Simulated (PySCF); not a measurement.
Gas-phase reaction: 3 SiHCl2 + 3 SiH2(NH2)2 + H2SiNH → 6 SiH2ClNH2 + SiN

Method: PySCF energies (xtb for GFN2) plus ideal-gas RRHO corrections (1 bar). † marks an energy on the PBE0/def2-TZVP geometry and frequencies; other levels use their own. 6-31G* has spherical d functions here. Open shells (unrestricted): SiHCl2 (multiplicity 2), SiN (multiplicity 2); the rest are closed-shell singlets. GFN2 has no spin-polarisation term. B3LYP is the form with VWN-RPA correlation. No R ln 2 is added for the mirror-image form of SiH2(NH2)2. SiHCl2, SiH2(NH2)2, H2SiNH, SiH2ClNH2: computed as isolated molecules; such fragments, hydroxides, amides, oligomers or adducts are transient or little studied in the gas. The harmonic model lacks anharmonicity and excited electronic states, which grow with temperature; levels with a mode under 35 cm⁻¹ are left out. Internal rotation in SiH2(NH2)2, SiH2ClNH2 is treated as a harmonic vibration of one conformer, which makes the entropy rough.

ΔH° and ΔS° at 298 K: B3LYP/6-31G* -249 kJ, -26 J/K; B3LYP/def2-TZVP† -207 kJ, -24 J/K; BLYP/def2-TZVP† -207 kJ, -24 J/K; GFN2-xTB -256 kJ, 5 J/K; M06-2X/def2-TZVP† -205 kJ, -24 J/K.

Task: With the heat capacities included, give log10 K (1 bar) at 600, 800, 1000, 1200, 1600 K from B3LYP/6-31G*, B3LYP/def2-TZVP†, BLYP/def2-TZVP†, GFN2-xTB, M06-2X/def2-TZVP†.

Result: 
```
T (K)  B3LYP/6-31G*  B3LYP/def2-TZVP†  BLYP/def2-TZVP†  GFN2-xTB  M06-2X/def2-TZVP†
-----  ------------  ----------------  ---------------  --------  -----------------
600            20.2              16.7             16.7      22.6               16.5
800            14.8              12.2             12.1      17.0               12.0
1000           11.5               9.5              9.4      13.7                9.3
1200            9.3               7.6              7.6      11.5                7.5
1600            6.6               5.4              5.4       8.8                5.3
```
